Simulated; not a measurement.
## Unnamed-code run on K2ScInCl6 (P1, 10 atoms in the cell): self-consistent single point

Method of the run: HSE06, default PAW files made with PBE (plane waves; the unnamed code).

The input file:

Input for the unnamed code:
```yaml
# K2ScInCl6
crystal:
  lattice:
    - [0.00000000, 5.51180500, 5.51180500]
    - [5.51180500, 0.00000000, 5.51180500]
    - [5.51180500, 5.51180500, 0.00000000]
  atoms:
    - { symbol: K, position_ang: [8.30307675, 8.23528155, 8.24592485] }
    - { symbol: K, position_ang: [2.82197802, 2.73676551, 2.85212759] }
    - { symbol: Sc, position_ang: [0.06712827, -0.08084164, -0.08129912] }
    - { symbol: In, position_ang: [5.49504911, 5.53974985, 5.48374991] }
    - { symbol: Cl, position_ang: [2.49615318, 5.57886713, 5.43705941] }
    - { symbol: Cl, position_ang: [8.56334418, 5.62285685, 5.54751598] }
    - { symbol: Cl, position_ang: [5.37458861, 2.45678787, 5.50029084] }
    - { symbol: Cl, position_ang: [5.39527442, 8.57905283, 5.54040576] }
    - { symbol: Cl, position_ang: [5.59374349, 5.42251376, 2.57596411] }
    - { symbol: Cl, position_ang: [5.49590344, 5.51520027, 8.50450015] }
basis:
  ecutwfc: 420.0
kpoints:
  mp_grid: { grid: [2, 2, 2] }
hamiltonian:
  xc: hse06
  pseudopotentials: { kind: paw }
scf:
  occupations: { method: gaussian, width: 0.01 }
output:
  forces: true
  eigenvalues: true
  stress: true
```

Output, abridged:

```
WARN output.stress: scf.convergence.dr2_threshold = 1e-7 eV (the SCF's general default) is looser than the 1e-9 eV advised for a printed stress (1e-10 eV for …
WARN output.stress: scf.exx.energy_threshold = 1e-6 eV is looser than the 1e-7 eV advised for a stress under a hybrid functional (1e-8 eV for each atom of the …
WARN dft: RAYON_NUM_THREADS=1 ignored (pool sized by the plan → 1); use --threads N
Pseudopotentials: kind: paw
Pseudopotential: K, paw, valence charge 9
Pseudopotential: Sc, paw, valence charge 11
Pseudopotential: In, paw, valence charge 13
Pseudopotential: Cl, paw, valence charge 7
Crystal: 10 atoms, lattice volume = 334.897 Å³
Basis set: ecut = 420 eV, 6567 PW (Γ), exchange–correlation on 108×108×108 points (8 copies of the dense FFT grid, shifted against one another)
Bands: 52, of which v1, the nominal top of the filled ones, is band 42 counted from 1 (41 counted from 0)
Symmetry: 1 space group operations
Space group: P1 (ITA 1), of the structure as read, at distance tolerance 6.9e-5 Å
k-points: 8
PAW frozen core: K, regenerated for the run's functional, and the local potential with it
PAW frozen core: Sc, regenerated for the run's functional, and the local potential with it
PAW frozen core: In, regenerated for the run's functional, and the local potential with it
PAW frozen core: Cl, regenerated for the run's functional, and the local potential with it
Initial density: superposition of atomic densities (neutral atoms: chi_scale 0, normalization atom), corrected by the library's trained network
Initial wavefunctions: pseudopotential atomic-orbital guess
Eigensolver: davidson
Functional: x = pbe(κ = 0.804, μ = 0.2195149727645171), c = pbe(β = 0.06672455060314922), warm-up for x = pbe(κ = 0.804, μ = 0.2195149727645171) + 0.25 (exact − pbe) at short range (hse, ω = 0.20786987370883472 Å⁻¹), c = pbe(β = [...]
   [... inner SCF lines left out ...]
SCF 1 stopped early in 3 iterations: F = -17303.842957 eV  dr2 = 5.65e-4
Functional: x = pbe(κ = 0.804, μ = 0.2195149727645171) + 0.25 (exact − pbe) at short range (hse, ω = 0.20786987370883472 Å⁻¹), c = pbe(β = 0.06672455060314922); HSE06 as pw.x's `hse` composes it (authors' and Libxc's form: `xc: wpbeh`)
Exchange kernel: α = 0.2500, screened, ω = 0.2079 Å⁻¹, Wigner–Seitz truncation, v(0) = 1022.9640 eV·Å³, q-mesh 2×2×2, nearest image of the exchange supercell L = 15.59 Å, pair-density grid 30×30×30, without the augmentation charges, whose exchange [...]
SCF 2 stopped early in 7 iterations: F = -17314.248069 eV  dr2 = 1.38e-6
hybrid outer 1: dexx = +1.970e-2 eV, tail = 3.24e-5 eV
Exchange kernel: α = 0.2500, screened, ω = 0.2079 Å⁻¹, Wigner–Seitz truncation, v(0) = 1022.9640 eV·Å³, q-mesh 2×2×2, nearest image of the exchange supercell L = 15.59 Å, pair-density grid 30×30×30, without the augmentation charges, whose exchange [...]
SCF 3 converged in 4 iterations: F = -17314.247763 eV  dr2 = 1.86e-9
hybrid outer 2: dexx = +5.412e-7 eV, tail = 1.54e-8 eV, Δε = 1.84e-3 eV (about 4.25e-5 eV left of the loop's levels), ΔF = 1.68e-3 eV/Å (tail 2.76e-4)
hybrid SCF converged: 2 outer / 11 inner (+3 warm-up), last move |dexx| = 5.41e-7 eV, tail = 1.54e-8 eV
Stability not checked (fock_operator)
Free energy (F): -17314.247763 eV
Frozen-core exchange: fock
Harris-Foulkes:  -17314.247763 eV  (|F-HF|=5.75e-10)
Internal energy: -17314.247763 eV  (E = F + TS)
E sigma→0 (E₀):  -17314.247763 eV
Fermi energy:    3.772401 eV
--- Per-component energies (eV) ---
  E_band       = -890.834151
  E_kinetic    = 1972.905172
  E_local      = -5887.270025  (includes V_loc(G=0)·N_el)
  E_nonlocal   = 637.114723
  E_hartree    = 2132.272454
  E_xc         = -989.459468
  E_vxc        = -1030.097454  (∫ρ·V_xc dr)
  E_exx        = -205.567608  (= α·E_x^exact, valence–valence)
  E_paw        = -10672.714283  (= ΣΔE_a)
  E_vpaw       = -436.897915  (= ΣTr[D̂ρ^β])
  E_aug_tail   = 0.000567  (compensation charges beyond the density's cutoff)
  E_ewald      = -4300.928787
  E_core_change = -0.600515  (= ΣΔE_core)
  E_smearing   = -0.000000  (= −TS)
  E_closure    = 0.000008  (closes the sum)
  Σ components = -17314.247763   (vs F -17314.247763, Δ=3.64e-12)
--- Forces (eV/Å), atoms counted from 1 ---
  atom   1  K      0.01204424    -0.02315136    -0.02315633
  atom   2  K      0.07210986    -0.02503085     0.02923039
  atom   3  Sc    -0.62327752     1.01057692     0.58707500
  atom   4  In     0.22023320    -0.22129525    -0.06292619
  atom   5  Cl     0.04409890    -0.04342653    -0.02215923
  atom   6  Cl    -0.00456370    -0.12667769     0.01138518
  atom   7  Cl     0.16220081    -0.00332484     0.04023270
  atom   8  Cl     0.03192098    -0.50795764    -0.05515050
  atom   9  Cl     0.06832972     0.02151142    -0.52791145
  atom  10  Cl     0.01692104    -0.08113146     0.02339405
  max |Σ_I F_I| component: 9.27e-5 eV/Å
--- Stress (GPa, compression-positive) ---
       -0.084411       0.246563       0.040011
        0.246563       0.231068       0.106602
        0.040011       0.106602      -0.351547
  P = ⅓ Tr σ = -0.0683 GPa (-0.683 kbar)
  The stress holds the Pulay correction. Without it, at fixed plane waves, as pw.x and ABINIT print it: P = -0.0754 GPa
--- Band table (eV; the first three rows and the last of 8) ---
  k-point 0: bands = ["-51.7139", "-30.7220", "-30.7213", "-28.7614", "-28.7439", "-28.7404", "-14.4255", "-14.1599", "-14.0399", "-13.7463", "-13.6546", "-13.5586", "-12.8394", "-12.8340", "-12.8287", "-12.8191", "-12.8123", "-12.8072", "-12.7077", [...]
  k-point 1: bands = ["-51.7139", "-30.7219", "-30.7214", "-28.7614", "-28.7438", "-28.7404", "-14.3804", "-14.1891", "-14.0436", "-13.7832", "-13.6619", "-13.5593", "-12.8357", "-12.8311", "-12.8188", "-12.8135", "-12.8057", "-12.8019", "-12.7080", [...]
  k-point 2: bands = ["-51.7139", "-30.7219", "-30.7214", "-28.7614", "-28.7439", "-28.7404", "-14.3893", "-14.1609", "-14.0637", "-13.7795", "-13.6643", "-13.5617", "-12.8360", "-12.8265", "-12.8231", "-12.8161", "-12.8056", "-12.7994", "-12.7081", [...]
  k-point 7: bands = ["-51.7139", "-30.7219", "-30.7214", "-28.7614", "-28.7439", "-28.7404", "-14.3848", "-14.1806", "-14.0481", "-13.7829", "-13.6592", "-13.5605", "-12.8361", "-12.8294", "-12.8203", "-12.8133", "-12.8050", "-12.8027", "-12.7080", [...]
```

The run converged, with 14 iterations in all over 3 SCF loops.

The starting cell comes from a database of computed structures (which also holds hypothetical and non-ambient phases and stackings), without a prior relaxation at this level. Its atoms were displaced at random from the sites of space group no. 225. Forces in this geometry exceed 1 eV/Å. The unnamed code's pressure includes its estimate of the finite-basis (Pulay) stress.

Cost on one core of a shared machine: roughly 2 min.
